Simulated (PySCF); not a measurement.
Mg(SeH)(OSiH3), H₄MgOSeSi, SMILES [SeH][Mg][O][SiH3] (CAM-B3LYP/def2-SVP optimised geometry):

```
8

Mg    -1.693    -2.011     2.700
Se    -2.552    -3.202     4.609
H     -3.399    -4.026     3.733
O     -1.044    -1.117     1.292
Si    -0.450    -0.306     0.000
H     -0.904     1.117     0.000
H     -0.904    -0.926    -1.282
H      1.044    -0.306     0.000
```

Level of theory: CAM-B3LYP/def2-TZVP (PySCF).

**Question.** What are the frontier orbital energies and the dipole moment?

**Answer.** HOMO-2 -9.63 eV, HOMO-1 -9.48 eV, HOMO -8.29 eV, LUMO -0.83 eV, LUMO+1 0.44 eV; dipole moment 0.58 D.

On the same geometry PBE/def2-TZVP run with PySCF 2.14.0 gives HOMO-2 -6.74 eV, HOMO-1 -6.73 eV, HOMO -5.96 eV, LUMO -2.30 eV, LUMO+1 -1.08 eV; dipole moment 0.84 D.

Meta-Löwdin charges at CAM-B3LYP/def2-TZVP: Mg1 1.45, Se2 -0.70, H3 0.06, O4 -1.16, Si5 0.77, H6 -0.14, H7 -0.14, H8 -0.14.
